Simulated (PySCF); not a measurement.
Gas-phase reaction: TaCl5 + N2O = TaOCl3 + 2 Cl + 2 N

Energies from PySCF (xtb for GFN2), thermal terms from the rigid-rotor harmonic-oscillator model, ideal gas at 1 bar. † marks an energy on the PBE0/def2-TZVP geometry and frequencies; other levels use their own. MP2 freezes the core. Open shells (unrestricted): Cl (multiplicity 2), N (multiplicity 4); the rest are closed-shell singlets. GFN2 has no spin-polarisation term. Spin-orbit splitting is ignored; it lowers the true energy and changes the entropy of Cl. B3LYP is the form with VWN-RPA correlation. Ta: scalar-relativistic def2 core potential, no spin-orbit coupling. MP2 isn't extrapolated to the basis-set limit.

MP2/def2-TZVPP† gives ΔH°(298 K) = 1109 kJ.

What do GFN2-xTB, B3LYP/def2-TZVP†, ωB97X-V/def2-TZVP† give?

GFN2-xTB: 2102 kJ; B3LYP/def2-TZVP†: 1100 kJ; ωB97X-V/def2-TZVP†: 1120 kJ. For scale, ΔH°(298 K) is 1109 kJ at this level, 1121 kJ at ωB97M-V/def2-TZVP†, and runs from 393 to 2102 kJ over the 17 levels computed.
